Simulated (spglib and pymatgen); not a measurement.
Space group Pm-3m (No. 221); a = 6.377 Å, b = 6.377 Å, c = 6.377 Å, α = 90.00°, β = 90.00°, γ = 90.00°

```csv
atom,site,symmetry,x,y,z
Dy,3c,4/mm.m,0.0000,0.5000,0.5000
Ga,1b,m-3m,0.5000,0.5000,0.5000
Ga,8g,.3m,0.2091,0.2091,0.2091
Ru,3d,4/mm.m,0.0000,0.0000,0.5000
```

Question: Do the factor-group analysis of the Γ-point phonons.

Answer: Point group m-3m, 15 atoms in the primitive cell, 45 modes. Γ = A1g + Eg + T1g + 2T2g + A2u + Eu + 7T1u + 3T2u. Acoustic: T1u. IR active: 6T1u. Raman active: A1g + Eg + 2T2g. Silent: T1g + A2u + Eu + 3T2u. (Labels as in phonopy's character tables, standard setting.)

Coordinates from mp-1105019 of the Materials Project (computed, not measured). (spglib and pymatgen; tolerance 0.01 Å.)
